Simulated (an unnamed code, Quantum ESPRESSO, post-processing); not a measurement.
# Work function of Re(0001), 4 layers, one monolayer of Br on top sites, part 5 of 5

Wanted: work functions and the surface dipole of Re(0001), 4 layers, one monolayer of Br on top sites at several levels, with their cost.

Quantum ESPRESSO 7.5; plane-wave DFT, PBE, GBRV ultrasoft pseudopotentials; geometry and cross-check by the unnamed code with PAW datasets.

So far. Step 9 (Self-consistent run: revPBE, GBRV ultrasoft): The upper face goes from 4.107 eV (PBE, GBRV) to 4.013 eV, a change of -0.094 eV. Step 10 (Self-consistent run: LDA, GBRV ultrasoft): The upper face goes from 4.107 eV (PBE, GBRV) to 4.411 eV, a change of +0.305 eV.

## Step 11: Self-consistent run: PBEsol, PseudoDojo norm-conserving

Level of this step: plane-wave DFT, PBEsol, PseudoDojo norm-conserving pseudopotentials (Quantum ESPRESSO 7.5).

dojo-pbesol.in

```
&control
  prefix = 'dojo-pbesol'
  outdir = './out'
  pseudo_dir = './pseudo'
  calculation = 'scf'
  tprnfor = .true.
/
&system
  ibrav = 0
  nat = 5
  ntyp = 2
  ecutwfc = 60
  ecutrho = 240
  occupations = 'smearing'
  smearing = 'mv'
  degauss = 0.02
  assume_isolated = 'esm'
  esm_bc = 'bc1'
/
&electrons
  conv_thr = 1e-07
  mixing_beta = 0.4
  electron_maxstep = 120
  mixing_mode = 'local-TF'
/
ATOMIC_SPECIES
  Re  186.2070  Re.dojo-sr-pbesol-0.4.1-standard.upf
  Br  79.9040  Br.dojo-sr-pbesol-0.4.1-standard.upf
CELL_PARAMETERS angstrom
  2.75999999997399 0.00000000000000 0.00000000000000
  1.37999999998699 2.39023011442253 0.00000000000000
  0.00000000000000 0.00000000000000 25.68610000000000
ATOMIC_POSITIONS crystal
  Re  0.666666666667 0.666666666667 -0.180338302240
  Re  0.000000000000 0.000000000000 -0.093571529540
  Re  0.666666666667 0.666666666667 -0.003735433514
  Re  -0.000000000000 0.000000000000 0.079510386225
  Br  -0.000000000000 0.000000000000 0.180338302240
K_POINTS automatic
  12 12 1 0 0 0
```

Run with:

```console
$ OMP_NUM_THREADS=1 mpirun -n 4 pw.x -nk 4 -in dojo-pbesol.in > dojo-pbesol.out
```

What it wrote:

```text
[banner, memory and clock lines left out]
Program PWSCF v.7.5 starts
[citation notice left out]

[...]
Message from routine setup:
[...]
bravais-lattice index     =            0
     lattice parameter (alat)  =       5.2156  a.u.
     unit-cell volume          =    1143.5195 (a.u.)^3
     number of atoms/cell      =            5
     number of atomic types    =            2
     number of electrons       =        67.00
     number of Kohn-Sham states=           41
     kinetic-energy cutoff     =      60.0000  Ry
     charge density cutoff     =     240.0000  Ry
     scf convergence threshold =      1.0E-07
     mixing beta               =       0.4000
     number of iterations used =            8  local-TF  mixing
     Exchange-correlation= PBESOL
                           (   1   4  10   8   0   0   0)

     Effective Screening Medium Method
     Boundary Conditions: Vacuum-Slab-Vacuum
     total charge in unit cell        =   0.0000
     grid points for fit at edges     =        4

[...]
PseudoPot. # 1 for Re read from file:
     ./pseudo/Re.dojo-sr-pbesol-0.4.1-standard.upf
     Pseudo is Norm-conserving + core correction, Zval = 15.0
     Generated using ONCVPSP code by D. R. Hamann
     Using radial grid of 1362 points,  8 beta functions with:
                l(1) =   0
                l(2) =   0
                l(3) =   1
                l(4) =   1
                l(5) =   2
                l(6) =   2
                l(7) =   3
                l(8) =   3

     PseudoPot. # 2 for Br read from file:
     ./pseudo/Br.dojo-sr-pbesol-0.4.1-standard.upf
     Pseudo is Norm-conserving + core correction, Zval =  7.0
     Generated using ONCVPSP code by D. R. Hamann
     Using radial grid of 1098 points,  6 beta functions with:
                l(1) =   0
                l(2) =   0
                l(3) =   1
                l(4) =   1
                l(5) =   2
                l(6) =   2

     atomic species   valence    mass     pseudopotential
     Re               15.00   186.20700     Re( 1.00)
     Br                7.00    79.90400     Br( 1.00)

      6 Sym. Ops. (no inversion) found

[...]
number of k points=    19  Marzari-Vanderbilt smearing, width (Ry)=  0.0200
[...]
Dense  grid:    71621 G-vectors     FFT dimensions: (  25,  25, 240)

     Initial potential from superposition of free atoms

     starting charge      66.9988, renormalised to      67.0000

     negative rho (up, down):  7.346E-05 0.000E+00
     Starting wfcs are   44 randomized atomic wfcs

     Self-consistent Calculation

     iteration #  1     ecut=    60.00 Ry     beta= 0.40
     Davidson diagonalization with overlap
     ethr =  1.00E-02,  avg # of iterations =  2.8

     total energy              =    -725.08549000 Ry
     estimated scf accuracy    <       3.47710331 Ry

     iteration #  2     ecut=    60.00 Ry     beta= 0.40
[...]
total energy              =    -725.14323065 Ry
     estimated scf accuracy    <       1.05581555 Ry

     iteration #  3     ecut=    60.00 Ry     beta= 0.40
[...]
total energy              =    -725.35950566 Ry
     estimated scf accuracy    <       0.11477882 Ry

     iteration #  4     ecut=    60.00 Ry     beta= 0.40
[...]
c_bands:  2 eigenvalues not converged
[...]
total energy              =    -725.60695966 Ry
     estimated scf accuracy    <       0.27379060 Ry

     iteration #  5     ecut=    60.00 Ry     beta= 0.40
[...]
total energy              =    -725.72553995 Ry
     estimated scf accuracy    <       0.28838153 Ry

     iteration #  6     ecut=    60.00 Ry     beta= 0.40
[...]
total energy              =    -725.63647426 Ry
     estimated scf accuracy    <       0.51995193 Ry

[...]
iteration # 46     ecut=    60.00 Ry     beta= 0.40
[...]
negative rho (up, down):  2.392E-05 0.000E+00

[...]
total energy              =    -725.52042715 Ry
     estimated scf accuracy    <       0.00000249 Ry

     iteration # 47     ecut=    60.00 Ry     beta= 0.40
[...]
negative rho (up, down):  6.243E-06 0.000E+00

[...]
total energy              =    -725.52036997 Ry
     estimated scf accuracy    <       0.00000085 Ry

     iteration # 48     ecut=    60.00 Ry     beta= 0.40
[...]
negative rho (up, down):  1.015E-05 0.000E+00

[...]
total energy              =    -725.52035669 Ry
     estimated scf accuracy    <       0.00000447 Ry

     iteration # 49     ecut=    60.00 Ry     beta= 0.40
[...]
End of self-consistent calculation

          k = 0.0000 0.0000 0.0000 (  8915 PWs)   bands (ev):

   -84.5929 -84.5173 -84.4658 -84.3761 -46.8958 -46.6637 -46.1999 -45.9482
   -45.9482 -45.8641 -45.8308 -45.8308 -45.8000 -45.8000 -45.7053 -45.7053
   -23.2475 -14.0086 -12.8712 -11.6809 -11.1994 -10.7756  -6.7533  -6.6753
    -6.3066  -6.3066  -6.2191  -6.2191  -5.8138  -5.8110  -5.8110  -5.5695
    -5.5695  -4.5370  -3.8626  -3.8626  -3.0750  -3.0750  -2.4663  -2.4661
    -2.2766

          k = 0.0000 0.0962 0.0000 (  9051 PWs)   bands (ev):

   -84.5871 -84.5131 -84.4598 -84.3724 -46.8747 -46.6546 -46.2151 -46.0023
   -45.9653 -45.9220 -45.8716 -45.8485 -45.8249 -45.8129 -45.7595 -45.7162
   -23.1007 -13.7326 -12.6196 -11.4423 -10.9162 -10.5794  -7.0409  -6.8132
    -6.6165  -6.3968  -6.0856  -6.0004  -5.9961  -5.8475  -5.6378  -5.5976
    -5.3562  -4.8984  -4.2250  -4.0000  -3.5902  -3.2281  -2.9038  -2.6165
    -2.3474

[...]
the Fermi energy is    -4.6916 ev

!    total energy              =    -725.52036796 Ry
     estimated scf accuracy    <       0.00000007 Ry
     smearing contrib. (-TS)   =       0.00226075 Ry
     internal energy E=F+TS    =    -725.52262871 Ry

     The total energy is F=E-TS. E is the sum of the following terms:
     one-electron contribution =   15555.34413526 Ry
     hartree contribution      =   -7799.98825501 Ry
     xc contribution           =    -147.82346664 Ry
     ewald contribution        =   -8333.05504232 Ry

     convergence has been achieved in  49 iterations

     Forces acting on atoms (cartesian axes, Ry/au):

     atom    1 type  1   force =     0.00000000    0.00000000    0.06195703
     atom    2 type  1   force =     0.00000000    0.00000000   -0.04484143
     atom    3 type  1   force =     0.00000000    0.00000000    0.00005640
     atom    4 type  1   force =     0.00000000    0.00000000   -0.00433258
     atom    5 type  2   force =     0.00000000    0.00000000   -0.01263865

     Total force =     0.077640     Total SCF correction =     0.002345

[...]
```

Read from the output:

- free energy: -9871.2075 eV
- Fermi energy: -4.692 eV
- vacuum line at the lower end of the cell, over the Fermi level: 5.197 eV
- vacuum line at the upper end of the cell, over the Fermi level: 4.186 eV

The potential energy, planar mean oscillates, so the rows of the table below give means over windows of 2.25 Å about each position, cut where the curve ends. Its maxima inside the range that stand out by 2 % of the span (Å: eV): -3.5: -1.84, -1.3: -1.30, 1.0: -2.77, 3.4: 1.34. Its minima: -4.6: -35.2, -2.4: -35.2, -0.1: -35.4, 2.0: -35.2, 4.6: -24.7.

Electrostatic potential energy of an electron; zero at the Fermi level. Potential energy, planar mean against z; means over each step:

```
 z (Å)  potential energy, planar mean (eV)
-11.71                                5.20
 -9.46                                5.20
 -7.21                                4.86
 -4.96                               -15.3
 -2.71                               -16.4
 -0.46                               -16.1
  1.79                               -16.6
  4.04                               -9.64
  6.29                                2.17
  8.54                                4.18
 10.79                                4.19
```

The upper face goes from 4.107 eV (PBE, GBRV) to 4.186 eV, a change of +0.079 eV.

## Step 12: All levels side by side

All levels:

| level | upper face (eV) | lower face (eV) | dipole (e Å) | CPU time (s) |
| --- | --- | --- | --- | --- |
| QE PBE GBRV, sawtooth | 4.105 | 5.091 | 0.03593 | - |
| QE PBE GBRV, ESM bc1 | 4.107 | 5.083 | - | - |
| QE revPBE GBRV ultrasoft, ESM bc1 | 4.013 | 4.961 | - | - |
| QE LDA GBRV ultrasoft, ESM bc1 | 4.411 | 5.384 | - | - |
| QE PBEsol PseudoDojo norm-conserving, ESM bc1 | 4.186 | 5.197 | - | - |
| unnamed-code PBE PAW, sawtooth (time of the whole relaxation) | 4.105 | 5.069 | 0.03513 | 62.28 |

The times are CPU seconds on a shared host.

## Step 13: Ground state, with K_POINTS = [4, 4, 1]

How much does a setting matter? One run is repeated with a change.

Level of this step: plane-wave DFT, PBE, GBRV ultrasoft pseudopotentials (Quantum ESPRESSO 7.5).

esm.w0.in

```
&control
  prefix = 'esm.w0'
  outdir = './out'
  pseudo_dir = './pseudo'
  calculation = 'scf'
  tprnfor = .true.
/
&system
  ibrav = 0
  nat = 5
  ntyp = 2
  ecutwfc = 40
  ecutrho = 200
  occupations = 'smearing'
  smearing = 'mv'
  degauss = 0.02
  assume_isolated = 'esm'
  esm_bc = 'bc1'
/
&electrons
  conv_thr = 1e-07
  mixing_beta = 0.4
  electron_maxstep = 120
  mixing_mode = 'local-TF'
/
ATOMIC_SPECIES
  Re  186.2070  re_pbe_v1.2.uspp.F.UPF
  Br  79.9040  br_pbe_v1.4.uspp.F.UPF
CELL_PARAMETERS angstrom
  2.75999999997399 0.00000000000000 0.00000000000000
  1.37999999998699 2.39023011442253 0.00000000000000
  0.00000000000000 0.00000000000000 25.68610000000000
ATOMIC_POSITIONS crystal
  Re  0.666666666667 0.666666666667 -0.180338302240
  Re  0.000000000000 0.000000000000 -0.093571529540
  Re  0.666666666667 0.666666666667 -0.003735433514
  Re  -0.000000000000 0.000000000000 0.079510386225
  Br  -0.000000000000 0.000000000000 0.180338302240
K_POINTS automatic
  4 4 1 0 0 0
```

Run with:

```console
$ OMP_NUM_THREADS=1 mpirun -n 4 pw.x -nk 1 -in esm.w0.in > esm.w0.out
```

What it wrote:

```text
[banner, memory and clock lines left out]
Program PWSCF v.7.5 starts
[citation notice left out]

[...]
Message from routine setup:
[...]
bravais-lattice index     =            0
     lattice parameter (alat)  =       5.2156  a.u.
     unit-cell volume          =    1143.5195 (a.u.)^3
     number of atoms/cell      =            5
     number of atomic types    =            2
     number of electrons       =        67.00
     number of Kohn-Sham states=           41
     kinetic-energy cutoff     =      40.0000  Ry
     charge density cutoff     =     200.0000  Ry
     scf convergence threshold =      1.0E-07
     mixing beta               =       0.4000
     number of iterations used =            8  local-TF  mixing
     Exchange-correlation=  SLA  PW   PBX  PBC
                           (   1   4   3   4   0   0   0)

     Effective Screening Medium Method
     Boundary Conditions: Vacuum-Slab-Vacuum
     total charge in unit cell        =   0.0000
     grid points for fit at edges     =        4

[...]
PseudoPot. # 1 for Re read from file:
     ./pseudo/re_pbe_v1.2.uspp.F.UPF
     Pseudo is Ultrasoft + core correction, Zval = 15.0
     Generated by new atomic code, or converted to UPF format
     Using radial grid of  981 points,  8 beta functions with:
                l(1) =   0
                l(2) =   0
                l(3) =   1
                l(4) =   1
                l(5) =   2
                l(6) =   2
                l(7) =   3
                l(8) =   3
     Q(r) pseudized with  8 coefficients,  rinner =    1.150   1.150   1.150
                                                       1.150   1.150   1.150
                                                       1.150

     PseudoPot. # 2 for Br read from file:
     ./pseudo/br_pbe_v1.4.uspp.F.UPF
     Pseudo is Ultrasoft + core correction, Zval =  7.0
     Generated by new atomic code, or converted to UPF format
     Using radial grid of  879 points,  6 beta functions with:
                l(1) =   0
                l(2) =   0
                l(3) =   1
                l(4) =   1
                l(5) =   2
                l(6) =   2
     Q(r) pseudized with  8 coefficients,  rinner =    1.100   1.100   1.100
                                                       1.100   1.100

     atomic species   valence    mass     pseudopotential
     Re               15.00   186.20700     Re( 1.00)
     Br                7.00    79.90400     Br( 1.00)

      6 Sym. Ops. (no inversion) found

[...]
number of k points=     4  Marzari-Vanderbilt smearing, width (Ry)=  0.0200
[...]
Dense  grid:    54729 G-vectors     FFT dimensions: (  24,  24, 225)

     Smooth grid:    39195 G-vectors     FFT dimensions: (  24,  24, 200)

     Initial potential from superposition of free atoms

     starting charge      64.9998, renormalised to      67.0000

     negative rho (up, down):  5.239E-01 0.000E+00
     Starting wfcs are   56 randomized atomic wfcs

     Self-consistent Calculation

     iteration #  1     ecut=    40.00 Ry     beta= 0.40
     Davidson diagonalization with overlap
     c_bands:  4 eigenvalues not converged
     c_bands:  2 eigenvalues not converged
     ethr =  1.00E-02,  avg # of iterations = 14.2

     negative rho (up, down):  5.748E-01 0.000E+00

     total energy              =    -799.96973319 Ry
     estimated scf accuracy    <     665.24224980 Ry

     iteration #  2     ecut=    40.00 Ry     beta= 0.40
[...]
negative rho (up, down):  5.867E-01 0.000E+00

[...]
total energy              =    -801.00617373 Ry
     estimated scf accuracy    <     192.34773050 Ry

     iteration #  3     ecut=    40.00 Ry     beta= 0.40
[...]
c_bands:  2 eigenvalues not converged
[...]
negative rho (up, down):  5.420E-01 0.000E+00

[...]
total energy              =    -807.45439182 Ry
     estimated scf accuracy    <      69.89594867 Ry

     iteration #  4     ecut=    40.00 Ry     beta= 0.40
[...]
negative rho (up, down):  5.381E-01 0.000E+00

[...]
total energy              =    -809.20747568 Ry
     estimated scf accuracy    <       5.74587167 Ry

     iteration #  5     ecut=    40.00 Ry     beta= 0.40
[...]
negative rho (up, down):  5.309E-01 0.000E+00

[...]
total energy              =    -808.96342941 Ry
     estimated scf accuracy    <       4.22874457 Ry

     iteration #  6     ecut=    40.00 Ry     beta= 0.40
[...]
negative rho (up, down):  5.283E-01 0.000E+00

[...]
total energy              =    -808.93168138 Ry
     estimated scf accuracy    <      16.31038011 Ry

[...]
iteration # 57     ecut=    40.00 Ry     beta= 0.40
[...]
negative rho (up, down):  5.320E-01 0.000E+00

[...]
total energy              =    -809.32103963 Ry
     estimated scf accuracy    <       0.00000055 Ry

     iteration # 58     ecut=    40.00 Ry     beta= 0.40
[...]
negative rho (up, down):  5.320E-01 0.000E+00

[...]
total energy              =    -809.32100610 Ry
     estimated scf accuracy    <       0.00000046 Ry

     iteration # 59     ecut=    40.00 Ry     beta= 0.40
[...]
negative rho (up, down):  5.320E-01 0.000E+00

[...]
total energy              =    -809.32099570 Ry
     estimated scf accuracy    <       0.00000021 Ry

     iteration # 60     ecut=    40.00 Ry     beta= 0.40
[...]
negative rho (up, down):  5.321E-01 0.000E+00

[...]
End of self-consistent calculation

          k = 0.0000 0.0000 0.0000 (  4813 PWs)   bands (ev):

   -84.4541 -84.3929 -84.2963 -84.1847 -46.7375 -46.4912 -46.0403 -45.8262
   -45.8262 -45.7200 -45.7200 -45.6980 -45.6835 -45.6835 -45.5288 -45.5288
   -23.1960 -13.8249 -12.7127 -11.5455 -11.0511 -10.6273  -6.5874  -6.5245
    -6.1379  -6.1379  -6.0495  -6.0495  -5.6590  -5.6590  -5.6363  -5.4181
    -5.4181  -4.4266  -3.6895  -3.6895  -2.9601  -2.9600  -2.3646  -2.3638
    -2.2007

          k = 0.0000 0.2887 0.0000 (  4893 PWs)   bands (ev):

   -84.4090 -84.3629 -84.2531 -84.1559 -46.5840 -46.4851 -46.3172 -46.1997
   -46.1229 -45.9922 -45.9524 -45.8917 -45.8296 -45.7895 -45.7014 -45.6177
   -21.9348 -11.7770 -11.0347 -10.1441  -9.4874  -9.2565  -8.4323  -8.1383
    -7.5579  -7.4233  -6.8047  -6.4876  -6.0325  -5.6985  -5.3178  -5.2285
    -4.8497  -4.3003  -4.0524  -3.9300  -3.5723  -3.0881  -2.7853  -2.5944
    -1.5543

[...]
the Fermi energy is    -4.2585 ev

!    total energy              =    -809.32096253 Ry
     estimated scf accuracy    <       0.00000005 Ry
     smearing contrib. (-TS)   =      -0.00060185 Ry
     internal energy E=F+TS    =    -809.32036068 Ry

     The total energy is F=E-TS. E is the sum of the following terms:
     one-electron contribution =   15563.26196059 Ry
     hartree contribution      =   -7803.10235537 Ry
     xc contribution           =    -236.42492358 Ry
     ewald contribution        =   -8333.05504231 Ry

     convergence has been achieved in  60 iterations

     negative rho (up, down):  5.321E-01 0.000E+00

     Forces acting on atoms (cartesian axes, Ry/au):

     atom    1 type  1   force =     0.00000000    0.00000000    0.06401442
     atom    2 type  1   force =     0.00000000    0.00000000   -0.05630034
     atom    3 type  1   force =     0.00000000    0.00000000   -0.00163080
     atom    4 type  1   force =     0.00000000    0.00000000   -0.01458397
     atom    5 type  2   force =     0.00000000    0.00000000    0.00937201

     Total force =     0.087010     Total SCF correction =     0.002432

[...]
```

The changed values were drawn from a wide range, not chosen for quality; the comparison shows what they did here together.

Beside the run it was changed from:

```
                                                           quantity   this run  unchanged run  difference
vacuum line at the upper end of the cell, over the Fermi level (eV)      3.809          4.107       -0.30
vacuum line at the lower end of the cell, over the Fermi level (eV)      4.708          5.083       -0.38
                                                   free energy (eV)  -11011.37      -11011.03       -0.34
                                                     SCF iterations         60             39
```

The free energy moves by -68 meV an atom.

Levels move by up to 375 meV, so the change matters at the level of the results.

## Step 14: The arithmetic

In the first self-consistent run, on its own zero, the Fermi level is 7.095 eV and the upper vacuum level 11.200 eV: φ = 11.200 − (7.095) = 4.105 eV.

The dipole of 0.1726 D is 0.0359 e Å (1 D = 0.20819 e Å). A dipole layer steps the potential by e p/(ε₀A), with e/ε₀ = 180.95 V Å: 180.95 × 0.0359 / 6.597 = 0.986 eV, against 0.986 eV between the two work functions.

## Step 15: Outcome

```
work function of the covered face, PBE, GBRV : 4.11 eV
work function of the bare face, PBE, GBRV    : 5.09 eV
covered face by ESM                          : 4.11 eV
dipole along the normal                      : 0.0359 e·Å
covered face by unnamed                      : 4.11 eV
```

At the first level (PBE, GBRV ultrasoft) the work function comes to 4.11 eV on the upper face and 5.09 eV on the lower. The Br layer ends 2.59 Å above the top metal plane and lowers the work function by 0.99 eV against the bare face. This is the step −180.95 p/A = -0.99 eV of the slab's dipole p = 0.03593 e Å, which the dipole correction builds in. The bare face is held at bulk positions, so it is no relaxed clean surface. ESM differs from the periodic treatment by +2 meV on the upper face and -8 meV on the lower. Over the levels tried the upper face spans 4.01 eV (QE revPBE GBRV ultrasoft, ESM bc1) to 4.41 eV (QE LDA GBRV ultrasoft, ESM bc1). Quantum ESPRESSO and the unnamed code give 4.11 and 4.11 eV for the upper face, which agree. The unnamed code ran with Fermi-Dirac smearing of 0.1 eV against cold smearing of 0.02 Ry, which alone can move a level by some tens of meV. With 12×12 points and so few layers the values hold to some 0.05 to 0.1 eV. The slab is cut at a tabulated measured bulk lattice constant, given to two decimals. A full 1×1 monolayer may not be the stable structure at this coverage. Spin-orbit coupling is left out; depending on the atoms that carry the levels of interest, it can split and shift them by tenths of an eV to an eV or more.

[Logs are printed without paths, hosts, clocks, repeated set-up lines and the standing remarks that a program may print on its own settings, such as how far it seeks lower states.]

[Hosts, paths, dates, database ids (printed as entryN), source tags and the programs' standing remarks are cut or masked in the printed files.]

[Maps of the electrostatic potential energy from the unnamed code leave out the sawtooth potential of an applied field or a dipole correction, so their vacuum need not be flat; planar profiles and work functions include it.]
